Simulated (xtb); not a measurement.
Br3Si, charge +1, singlet, geometry from GFN2-xTB (a state made from the parent by changing its charge); GFN2-xTB in xtb.

Here is a job for xtb.
```
$ xtb mol.xyz --gfn 2 --chrg 1 --acc 1000 --json

# file mol.xyz
4

Br     2.01702864    -0.73388577     0.00999544
Si     0.00017420     0.00030098    -0.01683705
Br    -1.64382265    -1.37963243    -0.03942368
Br    -0.37327567     2.11339781     0.03616306
```

Output, abridged:

```
   ID    Z sym.   atoms
    1   35 Br     1, 3, 4
    2   14 Si     2

           -------------------------------------------------
          |                Calculation Setup                |
           -------------------------------------------------

           -------------------------------------------------
          |                 G F N 2 - x T B                 |
           -------------------------------------------------

          ...................................................
          :                      SETUP                      :
          :.................................................:
          :  # basis functions                  40          :
          :  # atomic orbitals                  36          :
          :  # shells                           12          :
          :  # electrons                        24          :
          :  max. iterations                   250          :
          :  Hamiltonian                  GFN2-xTB          :
          :  restarted?                      false          :
          :  GBSA solvation                  false          :
          :  PC potential                    false          :
          :  electronic temp.          300.0000000     K    :
          :  accuracy                 1000.0000000          :
          :  -> integral cutoff          0.2000000E+02      :
          :  -> integral neglect         0.1000000E-04      :
          :  -> SCF convergence          0.1000000E-02 Eh   :
          :  -> wf. convergence          0.1000000E+00 e    :
          :  Broyden damping             0.4000000          :
          :  net charge                          1          :
          :  unpaired electrons                  0          :
          ...................................................

 iter      E             dE          RMSdq      gap      omega  full diag
   1    -13.3343359 -0.133343E+02  0.120E+01    5.06       0.0  T
   2    -13.2341806  0.100155E+00  0.199E+01    2.54       1.0  T
   3    -13.4906842 -0.256504E+00  0.164E+01    2.99       1.0  T
   4    -11.8090704  0.168161E+01  0.202E+01    1.35       1.0  T
   5    -13.6319000 -0.182283E+01  0.424E+00    3.79       1.0  T
   6    -13.6322971 -0.397100E-03  0.283E+00    3.76       1.0  T
   7    -13.6318874  0.409640E-03  0.437E-01    3.90       1.0  T
   8    -13.6326000 -0.712607E-03  0.115E-01    3.82       1.0  T

   *** convergence criteria satisfied after 8 iterations ***

[...]
         :: total energy             -13.594042040310 Eh    ::
[...]
        23                         -0.2019845              -5.4963
       ...                                ...                  ...
        36                          1.3580594              36.9547
      -------------------------------------------------------------
                  HL-Gap            0.1405254 Eh            3.8239 eV
             Fermi-level           -0.5905318 Eh          -16.0692 eV

     #   Z          covCN         q      C6AA      α(0)
     1  35 Br       0.848     0.145   180.842    21.682
     2  14 Si       2.492     0.564   172.870    28.791
     3  35 Br       0.848     0.145   180.842    21.682
     4  35 Br       0.848     0.145   180.842    21.682

 Mol. C6AA /au·bohr⁶  :       2822.185863
 Mol. C8AA /au·bohr⁸  :     183986.767049
 Mol. α(0) /au        :         93.836453

Wiberg/Mayer (AO) data.
largest (>0.10) Wiberg bond orders for each atom

 ---------------------------------------------------------------------------
     #   Z sym  total        # sym  WBO       # sym  WBO       # sym  WBO
 ---------------------------------------------------------------------------
     1  35 Br   1.667 --     2 Si   1.443     4 Br   0.112     3 Br   0.112
     2  14 Si   4.328 --     1 Br   1.443     4 Br   1.443     3 Br   1.443
     3  35 Br   1.667 --     2 Si   1.443     4 Br   0.112     1 Br   0.112
     4  35 Br   1.667 --     2 Si   1.443     3 Br   0.112     1 Br   0.112
 ---------------------------------------------------------------------------

Topologies differ in total number of bonds
Writing topology from bond orders to xtbtopo.mol

molecular dipole:
                 x           y           z       tot (Debye)
 q only:        0.000       0.000      -0.016
   full:        0.000       0.001      -0.043       0.109
molecular quadrupole (traceless):
                xx          xy          yy          xz          yz          zz
 q only:        1.794      -0.001       1.793       0.056       0.096      -3.587
  q+dip:       -0.653       0.000      -0.653      -0.020      -0.035       1.306
   full:       -1.865       0.001      -1.864      -0.058      -0.100       3.729

           -------------------------------------------------
          | TOTAL ENERGY              -13.594042040310 Eh   |
          | GRADIENT NORM               0.001222729300 Eh/α |
          | HOMO-LUMO GAP               3.823889600008 eV   |
           -------------------------------------------------

normal termination of xtb
```
